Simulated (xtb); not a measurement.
A run for xtb: GFN1-xTB on NaMg-, 2S+1 = 1, a spin state set in the input, which need not be the lowest, a point of a bond scan (R = 3.581 Å). Charge -1.

```
$ xtb mol.xyz --gfn 1 --sp --chrg -1 --uhf 0
2

Na     0.00000000     0.00000000     0.00000000
Mg     0.00000000     0.00000000     3.58135000
```

Output:

```
[...]
           -------------------------------------------------
          |                Calculation Setup                |
           -------------------------------------------------



molecular fragmentation (1/2 indicates fragments):
12
# atoms in fragment 1/2:     1     1
 fragment masses (1/2) :       22.99       24.31
CMA distance (Bohr)    :   6.768
constraining FC (au)   :  0.0500

           -------------------------------------------------
          |                 G F N 1 - x T B                 |
           -------------------------------------------------

        Reference                      10.1021/acs.jctc.7b00118
      * Hamiltonian:
        H0-scaling (s, p, d)           1.850000    2.250000    2.000000
        zeta-weighting                 0.000000
      * Dispersion:
        s8                             2.400000
        a1                             0.630000
        a2                             5.000000
        s9                             0.000000
      * Repulsion:
        kExp                           1.500000
        rExp                           1.000000
      * Coulomb:
        alpha                          2.000000
        third order                    atomic
        anisotropic                    false
      * Halogen bond correction:
        rad-scale                      1.300000
        damping                        0.440000


          ...................................................
          :                      SETUP                      :
          :.................................................:
          :  # basis functions                   8          :
          :  # atomic orbitals                   8          :
          :  # shells                            4          :
          :  # electrons                         4          :
          :  # halogen bonds                     0          :
          :  max. iterations                   250          :
          :  Hamiltonian                  GFN1-xTB          :
          :  restarted?                      false          :
          :  GBSA solvation                  false          :
          :  PC potential                    false          :
          :  electronic temp.          300.0000000     K    :
          :  accuracy                    1.0000000          :
          :  -> integral cutoff          0.2500000E+02      :
          :  -> integral neglect         0.1000000E-07      :
          :  -> SCF convergence          0.1000000E-05 Eh   :
          :  -> wf. convergence          0.2000000E-04 e    :
          :  Broyden damping             0.4000000          :
          :  net charge                         -1          :
          :  unpaired electrons                  0          :
          ...................................................

 iter      E             dE          RMSdq      gap      omega  full diag
   1     -1.1046229 -0.110462E+01  0.894E+00    1.25       0.0  T
   2     -1.1052241 -0.601179E-03  0.523E+00    1.18       1.0  T
   3     -1.1053817 -0.157616E-03  0.355E-01    1.08       1.0  T
   4     -1.1053847 -0.302107E-05  0.875E-02    1.08       1.0  T
   5     -1.1053850 -0.330356E-06  0.455E-03    1.09      15.5  T
   6     -1.1053850  0.119524E-10  0.249E-03    1.09      28.4  T
   7     -1.1053850 -0.175391E-09  0.206E-06    1.09   34272.5  T
   8     -1.1053850  0.666134E-15  0.181E-09    1.09  100000.0  T

   *** convergence criteria satisfied after 8 iterations ***

         #    Occupation            Energy/Eh            Energy/eV
      -------------------------------------------------------------
         1        2.0000           -0.2617477              -7.1225
         2        2.0000           -0.1509616              -4.1079 (HOMO)
         3                         -0.1110064              -3.0206 (LUMO)
         4                         -0.1110064              -3.0206
         5                         -0.0310793              -0.8457
         6                          0.1001343               2.7248
         7                          0.1001343               2.7248
         8                          0.5712226              15.5438
      -------------------------------------------------------------
                  HL-Gap            0.0399552 Eh            1.0872 eV
             Fermi-level           -0.1313006 Eh           -3.5729 eV

 SCC (total)                   0 d,  0 h,  0 min,  0.002 sec
 SCC setup                      ...        0 min,  0.000 sec (  8.490%)
 Dispersion                     ...        0 min,  0.000 sec (  2.788%)
 classical contributions        ...        0 min,  0.000 sec (  1.428%)
 integral evaluation            ...        0 min,  0.000 sec ( 14.883%)
 iterations                     ...        0 min,  0.001 sec ( 48.025%)
 molecular gradient             ...        0 min,  0.000 sec ( 15.041%)
 printout                       ...        0 min,  0.000 sec (  8.742%)

         :::::::::::::::::::::::::::::::::::::::::::::::::::::
         ::                     SUMMARY                     ::
         :::::::::::::::::::::::::::::::::::::::::::::::::::::
         :: total energy              -1.106156721408 Eh    ::
         :: gradient norm              0.018755444524 Eh/a0 ::
         :: HOMO-LUMO gap              1.087236326688 eV    ::
         ::.................................................::
         :: SCC energy                -1.105385035967 Eh    ::
         :: -> electrostatic           0.032434699519 Eh    ::
         :: repulsion energy           0.000026106059 Eh    ::
         :: dispersion energy         -0.000797791500 Eh    ::
         :: halogen bond corr.         0.000000000000 Eh    ::
         :: add. restraining           0.000000000000 Eh    ::
         :: total charge              -1.000000001475 e     ::
         :::::::::::::::::::::::::::::::::::::::::::::::::::::

           -------------------------------------------------
          |                Property Printout                |
           -------------------------------------------------

    * Orbital Energies and Occupations

         #    Occupation            Energy/Eh            Energy/eV
      -------------------------------------------------------------
         1        2.0000           -0.2617477              -7.1225
         2        2.0000           -0.1509616              -4.1079 (HOMO)
         3                         -0.1110064              -3.0206 (LUMO)
         4                         -0.1110064              -3.0206
         5                         -0.0310793              -0.8457
         6                          0.1001343               2.7248
         7                          0.1001343               2.7248
         8                          0.5712226              15.5438
      -------------------------------------------------------------
                  HL-Gap            0.0399552 Eh            1.0872 eV
             Fermi-level           -0.1313006 Eh           -3.5729 eV

  Mulliken/CM5 charges         n(s)   n(p)   n(d)
     1Na   -0.99151 -0.98714   1.568  0.424  0.000
     2Mg   -0.00849 -0.01286   1.619  0.389  0.000

Wiberg/Mayer (AO) data.
largest (>0.10) Wiberg bond orders for each atom

 ---------------------------------------------------------------------------
     #   Z sym  total        # sym  WBO       # sym  WBO       # sym  WBO
 ---------------------------------------------------------------------------
     1  11 Na   1.243 --     2 Mg   1.243
     2  12 Mg   1.243 --     1 Na   1.243
 ---------------------------------------------------------------------------

Topologies differ in total number of bonds
Writing topology from bond orders to xtbtopo.mol

 dipole moment from electron density (au)
     X       Y       Z
Note: The following floating-point exceptions are signalling: IEEE_DENORMAL
normal termination of xtb
  -0.0000   0.0000   0.8055  total (Debye):    2.047


           -------------------------------------------------
          | TOTAL ENERGY               -1.106156721408 Eh   |
          | GRADIENT NORM               0.018755444524 Eh/α |
          | HOMO-LUMO GAP               1.087236326688 eV   |
           -------------------------------------------------

------------------------------------------------------------------------
------------------------------------------------------------------------
 total:
 SCF:
```

The run finished.

Cost: about 0.09 core-seconds (a rough figure).
